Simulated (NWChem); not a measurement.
C₂H₉BSi; SMILES CB(C)[SiH3]

```xyz
13

B     -0.0121    -0.5267     0.0225
C      1.3655    -1.2795     0.0304
H      1.3328    -2.3064    -0.3901
H      1.5888    -1.4018     1.1205
H      2.2290    -0.7230    -0.3856
C     -1.3670    -1.3168    -0.0343
H     -1.6460    -1.2999    -1.1181
H     -2.2184    -0.8391     0.4907
H     -1.2946    -2.3878     0.2480
Si    -0.0064     1.5147     0.0344
H     -1.2853     2.1486     0.5264
H      0.2058     2.0004    -1.3845
H      1.1333     2.0843     0.8471
```
Atoms are numbered in this order, from 1.

All runs: NWChem. Pople sets run with spherical d functions. The geometry was optimised at PBE-D3(BJ)/def2-SVP. Vzz is the largest principal value of the second derivative of the potential at the nucleus (NWChem prints the opposite sign); η is the asymmetry. Non-relativistic.

```csv
level,Vzz B1 (a.u.),η B1
CAM-B3LYP/6-31G*,0.540,0.08
CAM-B3LYP/def2-TZVP,0.603,0.11
Hartree-Fock/def2-SVP,[?],0.08
Hartree-Fock/def2-TZVP,0.596,0.11
```

### Question
Some entries are withheld; supply them.

### Answer

- Hartree-Fock/def2-SVP, Vzz B1 (a.u.): 0.574
